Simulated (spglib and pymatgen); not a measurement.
```cif
data_CDy3In
_chemical_formula_sum 'Dy3 In1 C1'
_space_group_name_H-M_alt 'Pm-3m'
_space_group_IT_number 221
_space_group_name_Hall '-P 4 2 3'
_cell_length_a 4.90316
_cell_length_b 4.90316
_cell_length_c 4.90316
_cell_angle_alpha 90.000
_cell_angle_beta 90.000
_cell_angle_gamma 90.000
loop_
_atom_site_label
_atom_site_type_symbol
_atom_site_symmetry_multiplicity
_atom_site_Wyckoff_symbol
_atom_site_fract_x
_atom_site_fract_y
_atom_site_fract_z
_atom_site_occupancy
Dy1 Dy 3 c 0.00000 0.50000 0.50000 1
In1 In 1 a 0.00000 0.00000 0.00000 1
C1 C 1 b 0.50000 0.50000 0.50000 1
```

**Question.** Compute the powder pattern for Ag Kα radiation (λ = 0.560885 Å).

**Answer.** Simulated powder pattern, Ag Kα, λ = 0.560885 Å (kinematic, ideal powder, no thermal factors, no anomalous dispersion; the 30 strongest lines at most, above 1 %, up to 2θ = 30°):

| 2θ (°) | I/Imax (%) | hkl |
|---|---|---|
| 6.56 | 2.4 | (100) |
| 11.37 | 100 | (111) |
| 13.14 | 56 | (200) |
| 14.70 | 1.4 | (210) |
| 18.62 | 44 | (220) |
| 21.87 | 51 | (311) |
| 22.86 | 16 | (222) |
| 26.45 | 7.5 | (400) |
| 28.87 | 22 | (331) |
| 29.64 | 21 | (420) |

The structure is the DFT-relaxed one (GGA, GGA+U or r2SCAN) of Materials Project entry mp-19881. Analysis: spglib and pymatgen, 0.01 Å.
